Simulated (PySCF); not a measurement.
# From computed data to an observable: refractive index and permittivity of the vapour

Ge(H)2(Me)(OH) (CH6GeO), SMILES [CH3][GeH2][OH].

Coordinates come from a B3LYP-D3(BJ)/def2-SVP optimisation. The values are those of a single conformer.

PBE0/def2-TZVPD in PySCF gives a mean static polarisability of 50.0 bohr³ and a dipole moment of 1.91 D. Take an ideal gas at 298.15 K and 1 bar, whether or not the substance is that volatile.

Question: Work out n − 1 in the optical limit and the static ε − 1.

Answer: 
Polarisability volume α' = 50.0 × 0.148185 = 7.41 Å³. Number density N = p/kT = 2.43e-5 Å⁻³.
Dilute limit of Lorentz–Lorenz: n − 1 = 2π N α' = 0.0011.
Orientation term of Debye: μ²/(3kT) = 8.098 Å³ × μ²(D²) = 29.54 Å³.
ε − 1 = 4π N (α' + μ²/3kT) = 0.011. Orientation of the dipole supplies 80 % of the static response; it can't follow optical fields. Vibrational polarisation and dispersion are left out.
